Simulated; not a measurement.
Output of an unnamed-code run (abridged):

```
WARN dft: RAYON_NUM_THREADS=1 ignored (pool sized by the plan → 1); use --threads N
Pseudopotentials: kind: paw
Pseudopotential: Si, paw, valence charge 4
Pseudopotential: O, paw, valence charge 6
Crystal: 6 atoms, lattice volume = 47.072 Å³
Basis set: ecut = 420.4159175005146 eV, 917 PW (Γ), exchange–correlation on 60×60×36 points (8 copies of the dense FFT grid, shifted against one another)
Bands: 22, of which v1, the nominal top of the filled ones, is band 16 counted from 1 (15 counted from 0)
Symmetry: 4 space group operations
Space group: Cmm2 (ITA 35), of the structure as read, at distance tolerance 3.6e-5 Å
k-points: 65 of 324 (time reversal used)
Initial density: superposition of atomic densities (neutral atoms: chi_scale 0, normalization atom), corrected by the library's trained network
Initial wavefunctions: pseudopotential atomic-orbital guess
Eigensolver: davidson
Functional: x = pbe(κ = 0.804, μ = 0.2195149727645171), c = pbe(β = 0.06672455060314922)
SCF iter   1: F=—  HF=-3546.963958 eV  |F-HF|=—  |Δ(HF+E_count)|=         —  Δρ=3.15e-3  dr2=1.67e-3  ethr=1.77e-3  ⟨swp⟩=6.3  Hψ=7905  notcnv=0
all-band conjugate gradients solve this SCF's bands
preconditioner: auto → none
SCF iter   2: F=—  HF=-3546.964696 eV  |F-HF|=—  |Δ(HF+E_count)|=   7.37e-4  Δρ=1.55e-3  dr2=3.78e-4  ethr=5.21e-6  ⟨swp⟩=2.0  Hψ=3189  notcnv=0  defer=100
SCF iter   3: F=—  HF=-3546.964780 eV  |F-HF|=—  |Δ(HF+E_count)|=   8.39e-5  Δρ=6.73e-4  dr2=5.96e-5  ethr=1.18e-6  ⟨swp⟩=2.0  Hψ=2091  notcnv=0  defer=100
SCF iter   4: F=—  HF=-3546.964749 eV  |F-HF|=—  |Δ(HF+E_count)|=   3.02e-5  Δρ=1.02e-4  dr2=3.18e-6  ethr=1.86e-7  ⟨swp⟩=2.0  Hψ=2351  notcnv=0  defer=100
SCF iter   5: F=—  HF=-3546.964749 eV  |F-HF|=—  |Δ(HF+E_count)|=   4.45e-8  Δρ=5.59e-5  dr2=1.06e-6  ethr=9.93e-9  ⟨swp⟩=2.0  Hψ=2251  notcnv=0  defer=100
SCF iter   6: F=—  HF=-3546.964749 eV  |F-HF|=—  |Δ(HF+E_count)|=   1.71e-7  Δρ=1.99e-5  dr2=1.28e-7  ethr=3.32e-9  ⟨swp⟩=2.2  Hψ=2115  notcnv=0  defer=100
SCF iter   7: F=-3546.964749 eV  HF=-3546.964749 eV  |F-HF|=1.42e-9  |Δ(HF+E_count)|=   2.35e-8  Δρ=3.00e-6  dr2=1.59e-9  ethr=3.13e-10  ⟨swp⟩=7.9  Hψ=5957  notcnv=0
SCF 1 converged in 7 iterations: F = -3546.964749 eV  dr2 = 1.59e-9
SCF converged after 7 iterations
Free energy (F): -3546.964749 eV
Harris-Foulkes:  -3546.964749 eV  (|F-HF|=1.42e-9)
Internal energy: -3546.964749 eV  (E = F + TS)
E sigma→0 (E₀):  -3546.964749 eV
Fermi energy:    13.123299 eV
--- Per-component energies (eV) ---
  E_band       = 62.619358
  E_kinetic    = 814.466405
  E_local      = -1226.197144  (includes V_loc(G=0)·N_el)
  E_nonlocal   = 236.417498
  E_hartree    = 435.131585
  E_xc         = -412.024977
  E_vxc        = -479.726444  (∫ρ·V_xc dr)
  E_paw        = -1661.785051  (= ΣΔE_a)
  E_vpaw       = -152.614771  (= ΣTr[D̂ρ^β])
  E_aug_tail   = 0.010199  (compensation charges beyond the density's cutoff)
  E_ewald      = -1732.983263
  E_smearing   = -0.000000  (= −TS)
  E_closure    = 0.000000  (closes the sum)
  Σ components = -3546.964749   (vs F -3546.964749, Δ=0.00e0)
--- Forces (eV/Å), atoms counted from 1 ---
  atom   1  Si     0.00000000     0.00000000    -1.14067341
  atom   2  Si    -0.00000000     0.00000000    -0.01044763
  atom   3  O     -0.02280835    -0.02280835     0.06598438
  atom   4  O     -0.07231705     0.07231705     0.50957536
  atom   5  O      0.07231705    -0.07231705     0.50957536
  atom   6  O      0.02280835     0.02280835     0.06598438
  max |Σ_I F_I| component: 1.55e-6 eV/Å
--- Stress (GPa, compression-positive) ---
        7.407103      -0.322260      -0.000000
       -0.322260       7.407103      -0.000000
       -0.000000      -0.000000       7.621552
  P = ⅓ Tr σ = 7.4786 GPa (74.786 kbar)
  The stress holds the Pulay correction. Without it, at fixed plane waves, as pw.x and ABINIT print it: P = 6.4404 GPa
--- Band table (eV; the first three rows and the last of 65) ---
  k-point 0: bands = ["-12.0331", "-8.4659", "-8.4558", "-8.2247", "-0.3932", "4.0480", "4.0601", "4.2637", "5.0698", "5.3763", "7.3189", "7.3241", "7.9225", "9.5420", "9.5466", "10.4169", "15.8296", "17.0701", "18.8431", "18.8523", "21.5357", "22.0469"]
  k-point 1: bands = ["-11.8708", "-8.3841", "-8.3737", "-8.2068", "-0.3309", "4.1831", "4.1965", "4.4415", "4.6210", "5.1451", "6.7681", "6.7761", "7.3323", "9.4248", "9.4284", "10.2704", "16.4286", "17.9326", "19.5532", "19.5622", "20.8659", "22.7961"]
  k-point 2: bands = ["-11.4006", "-8.2201", "-8.1660", "-8.1550", "-0.1847", "3.8308", "4.2959", "4.5621", "4.5839", "4.9621", "5.5691", "5.5872", "6.2737", "9.0518", "9.0549", "9.8078", "17.5145", "19.7326", "20.5271", "21.1603", "21.1690", "23.7737"]
  k-point 64: bands = ["-9.1096", "-9.0868", "-7.9337", "-7.9214", "-0.2162", "-0.1197", "2.4298", "2.4365", "5.8561", "5.9278", "5.9450", "5.9614", "8.6905", "8.7009", "8.8414", "8.8807", "17.5085", "17.6083", "21.4181", "21.4219", "22.1475", "22.1513"]
```

The structure:

```
CELL_PARAMETERS angstrom
      4.19254     0.00000     0.00000
      0.00000     4.19254     0.00000
      0.00000     0.00000     2.67801
ATOMIC_POSITIONS crystal
  Si 0.00000 0.00000 0.01867
  Si 0.50000 0.50000 0.50000
  O  0.30600 0.30600 0.00000
  O  0.80600 0.19400 0.50000
  O  0.19400 0.80600 0.50000
  O  0.69400 0.69400 0.00000
```

Q: Reconstruct the input of this run.

A: Other spellings and defaults could give the same log, and not every line can be read from it. The input that was run (DFT, PBE, plane waves, default PAW files):

Input for the unnamed code:
```yaml
crystal:
  lattice:
    - [4.19254000, 0.00000000, 0.00000000]
    - [0.00000000, 4.19254000, 0.00000000]
    - [0.00000000, 0.00000000, 2.67801000]
  atoms:
    - { symbol: Si, position_ang: [0.00000000, 0.00000000, 0.05000112] }
    - { symbol: Si, position_ang: [2.09627000, 2.09627000, 1.33900500] }
    - { symbol: O, position_ang: [1.28291724, 1.28291724, 0.00000000] }
    - { symbol: O, position_ang: [3.37918724, 0.81335276, 1.33900500] }
    - { symbol: O, position_ang: [0.81335276, 3.37918724, 1.33900500] }
    - { symbol: O, position_ang: [2.90962276, 2.90962276, 0.00000000] }
basis:
  ecutwfc: 30.9 Ry
kpoints:
  mp_grid: { grid: [6, 6, 9] }
hamiltonian:
  xc: pbe
  pseudopotentials: { kind: paw }
scf:
  occupations: { method: fermi_dirac, width: 0.0015 Ry }
output:
  forces: true
  eigenvalues: true
  stress: true
```

The starting cell has typed, rounded lattice constants, without a prior relaxation at this level. Its lattice was rescaled by up to half a per cent. One atom was moved a little off its site on purpose. With a pressure of about 7 GPa the cell is away from its equilibrium volume at this level. Forces in this geometry exceed 1 eV/Å. The unnamed code's pressure includes its estimate of the finite-basis (Pulay) stress. Without the estimate this run gives 6.44 GPa.

The unnamed code is a quantum-chemistry and plane-wave program.
